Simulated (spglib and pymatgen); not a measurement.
```cif
data_Ca4Mo4O12
_chemical_formula_sum 'Ca4 Mo4 O12'
_space_group_name_H-M_alt 'P21/c'
_space_group_IT_number 14
_space_group_name_Hall '-P 2ybc'
_cell_length_a 7.91567
_cell_length_b 5.52633
_cell_length_c 5.75053
_cell_angle_alpha 90.000
_cell_angle_beta 90.617
_cell_angle_gamma 90.000
loop_
_atom_site_label
_atom_site_type_symbol
_atom_site_symmetry_multiplicity
_atom_site_Wyckoff_symbol
_atom_site_fract_x
_atom_site_fract_y
_atom_site_fract_z
_atom_site_occupancy
Ca1 Ca 4 e 0.24640 0.48845 0.44865 1
Mo1 Mo 2 d 0.50000 0.00000 0.50000 1
Mo2 Mo 2 c 0.00000 0.00000 0.50000 1
O1 O 4 e 0.04936 0.19671 0.18937 1
O2 O 4 e 0.44410 0.19542 0.20519 1
O3 O 4 e 0.25040 0.59961 0.04238 1
```

Q: Describe the stacking of atomic layers parallel to (110) and the surface mesh of an ideal cut.

A: Surface mesh 5.751 Å × 9.654 Å, angle 90.5°, area 55.51 Å². The stacking repeats (up to a lateral shift) every 4.531 Å. Layers (atoms within 0.1 Å grouped), per mesh:

```csv
layer,height (Å),atoms,formal charge,gap to next (Å)
1,0.00,O2,-4,0.47
2,0.48,O2 Ca2,0,0.46
3,0.94,O2,-4,0.65
4,1.59,Mo2,+8,0.65
5,2.24,O2,-4,0.46
6,2.70,Ca2 O2,0,0.47
7,3.17,O2,-4,0.68
8,3.85,Mo2,+8,0.68
```

With formal charges Ca +2, Mo +4, O -2: the layers are charged, but a repeat unit that starts at layer 2 has no dipole, Tasker type II (non-polar for that cut).

Structure: Materials Project mp-607467, relaxed with DFT. By spglib and pymatgen, symprec 0.01 Å.
